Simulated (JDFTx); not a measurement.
An input for JDFTx (a modified build) (Ba2Hg monolayer, linear PCM (GLSSA13), water, 2 M KCl; bohr, hartree) and the course of its log:

```
lattice \
  7.9901022056 0.0000000000 0.0000000000 \
  0.0000000000 7.9901022056 0.0000000000 \
  0.0000000000 0.0000000000 37.6055498801
coords-type Lattice
ion Ba 0.0000000000 0.0000000000 -0.0989890360 0
ion Ba 0.0000000000 0.0000000000 0.0989890360 0
ion Hg 0.5000000000 0.5000000000 0.0000000000 0
ion-species pseudo/ba_pbe_v1.upf
ion-species pseudo/hg_pbe_v1.upf
elec-cutoff 20 100
elec-ex-corr gga-PBE
coulomb-interaction Slab 001
coulomb-truncation-embed 0 0 0
kpoint-folding 6 6 1
elec-smearing Fermi 0.01
elec-n-bands 25
electronic-scf nIterations 100 energyDiffThreshold 1e-08
fluid LinearPCM
pcm-variant GLSSA13
fluid-solvent H2O
fluid-cation K+ 2
fluid-anion Cl- 2
fluid-minimize nIterations 400 knormThreshold 1e-12
wavefunction read vac.wfns
elec-initial-eigenvals vac.eigenvals
dump-name f0.$VAR
dump End State Ecomponents EigStats BandEigs Forces ElecDensity IonicPositions Fillings Kpoints Dtot FluidDebug BoundCharge FluidDensity
```

```
[one cycle in 5 is shown, and the last three; fluid-solver lines are left out]
	FillingsUpdate:  mu: -0.071551704  nElectrons: 32.000000
SCF: Cycle:  0   F: -94.641548909107371   dF: -3.204e-03   |Residual|: 6.736e-03   |deigs|: 2.148e-03
	FillingsUpdate:  mu: -0.064853913  nElectrons: 32.000000
SCF: Cycle:  5   F: -94.643654373372769   dF: -3.690e-04   |Residual|: 2.365e-03   |deigs|: 1.954e-03
	FillingsUpdate:  mu: -0.061493408  nElectrons: 32.000000
SCF: Cycle: 10   F: -94.643749006161144   dF: -8.459e-04   |Residual|: 3.756e-03   |deigs|: 3.297e-03
	FillingsUpdate:  mu: -0.063720792  nElectrons: 32.000000
SCF: Cycle: 15   F: -94.645042699136269   dF: -4.927e-04   |Residual|: 2.438e-03   |deigs|: 1.713e-03
	FillingsUpdate:  mu: -0.053074529  nElectrons: 32.000000
SCF: Cycle: 20   F: -94.637352640344631   dF: -7.497e-03   |Residual|: 9.309e-03   |deigs|: 7.291e-03
	FillingsUpdate:  mu: -0.062774772  nElectrons: 32.000000
SCF: Cycle: 25   F: -94.644743560002055   dF: +6.121e-05   |Residual|: 4.159e-03   |deigs|: 6.071e-04
	FillingsUpdate:  mu: -0.061749024  nElectrons: 32.000000
SCF: Cycle: 30   F: -94.643849325215413   dF: +3.073e-05   |Residual|: 5.425e-03   |deigs|: 3.998e-04
	FillingsUpdate:  mu: -0.062417901  nElectrons: 32.000000
SCF: Cycle: 35   F: -94.644671006378559   dF: +1.024e-04   |Residual|: 2.643e-03   |deigs|: 1.047e-03
	FillingsUpdate:  mu: -0.058397503  nElectrons: 32.000000
SCF: Cycle: 40   F: -94.629056852736312   dF: +1.521e-02   |Residual|: 1.622e-02   |deigs|: 6.580e-03
	FillingsUpdate:  mu: -0.061920164  nElectrons: 32.000000
SCF: Cycle: 45   F: -94.644321823664995   dF: -2.447e-04   |Residual|: 2.724e-03   |deigs|: 1.183e-03
	FillingsUpdate:  mu: -0.060823997  nElectrons: 32.000000
SCF: Cycle: 50   F: -94.643713550483639   dF: +3.445e-04   |Residual|: 5.171e-03   |deigs|: 5.818e-04
	FillingsUpdate:  mu: -0.061556369  nElectrons: 32.000000
SCF: Cycle: 55   F: -94.644381823429867   dF: -1.745e-05   |Residual|: 2.737e-03   |deigs|: 2.953e-03
	FillingsUpdate:  mu: -0.061726286  nElectrons: 32.000000
SCF: Cycle: 60   F: -94.644538119751530   dF: -1.181e-04   |Residual|: 3.203e-03   |deigs|: 8.035e-04
	FillingsUpdate:  mu: -0.059756549  nElectrons: 32.000000
SCF: Cycle: 65   F: -94.640268496936429   dF: +4.072e-03   |Residual|: 9.354e-03   |deigs|: 4.706e-03
	FillingsUpdate:  mu: -0.061005869  nElectrons: 32.000000
SCF: Cycle: 70   F: -94.644104995223060   dF: -6.095e-04   |Residual|: 3.643e-03   |deigs|: 2.141e-03
	FillingsUpdate:  mu: -0.061921378  nElectrons: 32.000000
SCF: Cycle: 75   F: -94.644658903577195   dF: -2.068e-04   |Residual|: 2.711e-03   |deigs|: 1.656e-03
	FillingsUpdate:  mu: -0.059972842  nElectrons: 32.000000
SCF: Cycle: 80   F: -94.643614397389541   dF: -1.242e-03   |Residual|: 3.222e-03   |deigs|: 6.208e-03
	FillingsUpdate:  mu: -0.061741314  nElectrons: 32.000000
SCF: Cycle: 85   F: -94.644349016713974   dF: -4.358e-04   |Residual|: 2.584e-03   |deigs|: 1.593e-03
	FillingsUpdate:  mu: -0.058870646  nElectrons: 32.000000
SCF: Cycle: 90   F: -94.643090217968748   dF: +3.058e-04   |Residual|: 3.745e-03   |deigs|: 1.044e-03
	FillingsUpdate:  mu: -0.057098711  nElectrons: 32.000000
SCF: Cycle: 95   F: -94.642077319897993   dF: +8.926e-04   |Residual|: 4.983e-03   |deigs|: 2.029e-03
	FillingsUpdate:  mu: -0.061584278  nElectrons: 32.000000
SCF: Cycle: 97   F: -94.644137209401933   dF: -2.766e-03   |Residual|: 4.909e-03   |deigs|: 8.163e-03
	FillingsUpdate:  mu: -0.061706113  nElectrons: 32.000000
SCF: Cycle: 98   F: -94.643823332825079   dF: +3.139e-04   |Residual|: 6.333e-03   |deigs|: 1.242e-03
	FillingsUpdate:  mu: -0.061612053  nElectrons: 32.000000
SCF: Cycle: 99   F: -94.644331370008103   dF: -5.080e-04   |Residual|: 2.714e-03   |deigs|: 4.326e-03
SCF: None of the convergence criteria satisfied after 100 iterations.
IonicMinimize: Iter:   0  F: -94.644331370008103  |grad|_K:  0.000e+00
IonicMinimize: Converged (|grad|_K<1.000000e-04).
```

This run gave no converged result. The electronic loop ended without meeting its threshold, so the last energy, levels and forces aren't results.
